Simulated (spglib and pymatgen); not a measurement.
Simulated powder pattern, Cu Kα, λ = 1.54184 Å (kinematic, ideal powder, no thermal factors, no anomalous dispersion; the 14 strongest lines at most, above 1 %, up to 2θ = 90°):

| 2θ (°) | I/Imax (%) |
|---|---|
| 20.41 | 26 |
| 24.27 | 16 |
| 27.19 | 43 |
| 31.91 | 51 |
| 34.23 | 100 |
| 38.82 | 22 |
| 41.51 | 18 |
| 50.33 | 16 |
| 51.36 | 17 |
| 55.83 | 24 |
| 57.35 | 17 |
| 58.13 | 13 |
| 68.08 | 15 |
| 71.06 | 12 |

Task: Pick the candidate that matches the pattern.
A) Sm(CoSi)2, I4/mmm (No. 139), a = b = 3.8931 Å, c = 9.8465 Å, α = β = γ = 90.00°
B) Sm2ScSi2, P4/mbm (No. 127), a = b = 7.3350 Å, c = 4.3512 Å, α = β = γ = 90.00°
C) SmZnSi, P-6m2 (No. 187), a = b = 4.1241 Å, c = 4.1859 Å, α = β = 90.00°, γ = 120.00°
D) Sc(SiNi)2, I4/mmm (No. 139), a = b = 3.8054 Å, c = 9.4903 Å, α = β = γ = 90.00°

Result: B, Sm2ScSi2, P4/mbm (No. 127), a = b = 7.3350 Å, c = 4.3512 Å, α = β = γ = 90.00°

Other candidates: Sm(CoSi)2, DFT-relaxed, Materials Project mp-15968; Sc(SiNi)2, DFT-relaxed, Materials Project mp-3587; SmZnSi, DFT-relaxed, Materials Project mp-1218957.

Coordinates from mp-1205812 of the Materials Project (computed, not measured). Analysis: spglib and pymatgen, 0.01 Å.
